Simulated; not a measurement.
Molecule: SiF, charge 0, multiplicity 2. 
Structure (B3LYP-D3(BJ)/def2-TZVP minimum search):
```xyz
2

Si     0.0000     0.0000    -0.6335
F      0.0000     0.0000     0.9854
```
Charge 0, spin multiplicity 2.

Parts of the frozen-core correlation energy in cc-pV(D+d)Z (hartree). Frozen orbitals: 6; correlated occupied orbitals by spin: 6 and 5; virtual: 25 and 26. UHF or UKS for open shells. Spin-orbit coupling is left out. Non-relativistic.

```tsv
term	value
reference (HF)	-388.36434
MP2 opposite-spin	?
MP2 same-spin	?
CCSD correlation	?
(T)	-0.00529
CCSDT minus CCSD(T)	-0.00056
CCSDT(Q) minus CCSD(T)	-0.00116
T1 diagnostic	0.020
largest doubles amplitude	0.105
<S^2> of the reference	0.770
```

Problem. Fill in the missing entries.

Solution. 
- MP2 opposite-spin, value: -0.18421
- MP2 same-spin, value: -0.06366
- CCSD correlation, value: -0.26480
